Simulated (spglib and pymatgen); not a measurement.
CsLiBr$_{2}$ structure problem

```cif
data_Br4Cs2Li2
_chemical_formula_sum 'Cs2 Li2 Br4'
_space_group_name_H-M_alt 'P4/nmm :1'
_space_group_IT_number 129
_space_group_name_Hall 'P 4ab 2ab -1ab'
_cell_length_a 5.18124
_cell_length_b 5.18124
_cell_length_c 9.93006
_cell_angle_alpha 90.000
_cell_angle_beta 90.000
_cell_angle_gamma 90.000
loop_
_space_group_symop_operation_xyz
  'x, y, z'
  '-y+1/2, x+1/2, z'
  '-x, -y, z'
  'y+1/2, -x+1/2, z'
  'x+1/2, -y+1/2, -z'
  '-y, -x, -z'
  '-x+1/2, y+1/2, -z'
  'y, x, -z'
  '-x+1/2, -y+1/2, -z'
  'y, -x, -z'
  'x+1/2, y+1/2, -z'
  '-y, x, -z'
  '-x, y, z'
  'y+1/2, x+1/2, z'
  'x, -y, z'
  '-y+1/2, -x+1/2, z'
loop_
_atom_site_label
_atom_site_type_symbol
_atom_site_symmetry_multiplicity
_atom_site_Wyckoff_symbol
_atom_site_fract_x
_atom_site_fract_y
_atom_site_fract_z
_atom_site_occupancy
Cs1 Cs 2 c 0.00000 0.50000 0.30003 1
Li1 Li 2 c 0.50000 0.00000 0.08248 1
Br1 Br 2 c 0.50000 0.00000 0.33408 1
Br2 Br 2 a 0.00000 0.00000 0.00000 1
```

Q: Which lines does a powder of this crystal give with neutron radiation (λ = 1.5401 Å)?

A: Simulated powder pattern, neutron, λ = 1.5401 Å (kinematic, ideal powder, no thermal factors, coherent scattering alone; the 30 strongest lines at most, above 1 %, up to 2θ = 90°):

```tsv
2θ (°)	d (Å)	I/Imax (%)	hkl
24.81	3.585	11	(102)
25.89	3.437	100	(111)
26.91	3.310	41	(003)
30.28	2.948	97	(112)
34.58	2.591	46	(200)
43.03	2.100	8.1	(212)
44.01	2.055	12	(114)
44.35	2.040	65	(203)
49.07	1.854	8.2	(105)
49.72	1.832	24	(220)
52.34	1.746	29	(115)
55.46	1.655	10	(006)
56.89	1.617	49	(311)
57.43	1.603	42	(223)
59.33	1.556	60	(312)
61.42	1.508	11	(215)
67.03	1.395	31	(206)
68.54	1.367	12	(314)
72.95	1.295	14	(400)
75.08	1.264	35	(315)
76.47	1.244	7.6	(207)
77.67	1.228	26	(226)
78.88	1.212	16	(331)
79.34	1.206	27	(403)
80.98	1.186	20	(332)
81.84	1.176	15	(118)
82.82	1.164	7.9	(325)
83.31	1.159	24	(420)
89.46	1.094	8.7	(218)
89.53	1.094	49	(423)
```

Coordinates from mp-23057 of the Materials Project (computed, not measured). Analysis: spglib and pymatgen, 0.01 Å.
